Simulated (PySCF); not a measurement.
Gas-phase reaction: 3 CHF + F = 2 CF₂ + CH₃

Computed with PySCF and rigid-rotor harmonic-oscillator thermochemistry at 1 bar. † marks an energy on the PBE0/def2-TZVP geometry and frequencies; other levels use their own. 6-31G* has spherical d functions here. Open shells (unrestricted): F (multiplicity 2), CH₃ (multiplicity 2); the rest are closed-shell singlets. Spin-orbit splitting is ignored; it lowers the true energy and changes the entropy of F. CHF: computed as isolated molecules; such fragments, hydroxides, amides, oligomers or adducts are transient or little studied in the gas.

| level | ΔH°(298 K), kJ |
|---|---|
| HF/6-31G* | -652 |
| M06-2X/def2-TZVP† | [?] |
| r2SCAN/def2-TZVP† | -825 |
| LDA/def2-TZVP† | -918 |
| ωB97X-V/def2-TZVP† | [?] |

**Question.** Some entries are withheld; supply them.

**Answer.** 
- M06-2X/def2-TZVP†, ΔH°(298 K), kJ: -771
- ωB97X-V/def2-TZVP†, ΔH°(298 K), kJ: -771
